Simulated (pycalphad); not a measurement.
An equivalent pycalphad script:

```python
from pycalphad import Database, equilibrium, calculate, variables as v
import numpy as np
db = Database('COST507.tdb')
comps = ['CR', 'CU', 'VA']
phases = ['BCC_A2', 'FCC_A1', 'LIQUID']
eq = equilibrium(db, comps, phases, {v.X('CU'): 0.793, v.T: np.arange(2400, 499, -40), v.P: 101325, v.N: 1}, output=['HM', 'SM'])
```

All values are pycalphad results on the COST 507 light-alloy database (1999) (1 atm), not direct measurements. The data set is of 1999 and partly superseded. Amounts are mole fractions of atoms. Kinetics are ignored, which matters at the lower temperatures.

Results at three of the temperatures:

```
T = 2280.00 K, P = 101325 Pa, N = 1 mol of atoms
G = -156331 J/mol, H = 83135 J/mol, S = 105.03 J/(mol K)  (SER reference)
chemical potentials (J/mol): Cr -144873, Cu -159322
phase             fraction      x(Cr)      x(Cu)
LIQUID              1.0000     0.2070     0.7930
```

```
T = 2160.00 K, P = 101325 Pa, N = 1 mol of atoms
G = -143841 J/mol, H = 78907 J/mol, S = 103.12 J/(mol K)  (SER reference)
chemical potentials (J/mol): Cr -131121, Cu -147161
phase             fraction      x(Cr)      x(Cu)
LIQUID              1.0000     0.2070     0.7930
```

```
T = 1360.00 K, P = 101325 Pa, N = 1 mol of atoms
G = -69028 J/mol, H = 41418 J/mol, S = 81.21 J/(mol K)  (SER reference)
chemical potentials (J/mol): Cr -58835, Cu -71688
phase             fraction      x(Cr)      x(Cu)
LIQUID              0.8086     0.0193     0.9807
BCC_A2              0.1914     1.0000   1.67e-08
```

Changes of the phase set, refined by bisection:

```json
[
 {"T (°C)": "1485.5", "phases above": "liquid", "phases below": "bcc + liquid"},
 {"T (°C)": "1074.8", "phases above": "bcc + liquid", "phases below": "bcc + fcc"}
]
```

BCC_A2 is bcc.
